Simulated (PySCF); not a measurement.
SnHF2Br, SMILES [F][SnH]([F])[Br].

Geometry optimised at B3LYP-D3(BJ)/def2-SVP. The structure was generated by enumeration; whether it is a known compound was not checked. The def2 effective core potentials stand for the cores of Sn; spin–orbit coupling is left out.

Calculation: r2SCAN/def2-TZVP (PySCF).

Isolated molecule, no solvent.

Computed frontier levels, gap, dipole moment and polarisability:
* **highest occupied level**: -8.27 eV
* **lowest empty level**: -3.35 eV
* **orbital gap**: 4.92 eV
* **dipole moment**: 0.603 e·Å
* **quadrupole, principal values (traceless, Buckingham form, about the centre of nuclear charge)**: -4.99, -3.99, 8.98 D·Å
* **mean static polarisability**: 54.8 bohr³ (8.12 Å³)
* **polarisability, principal values**: 46.1, 47.8, 70.5 bohr³
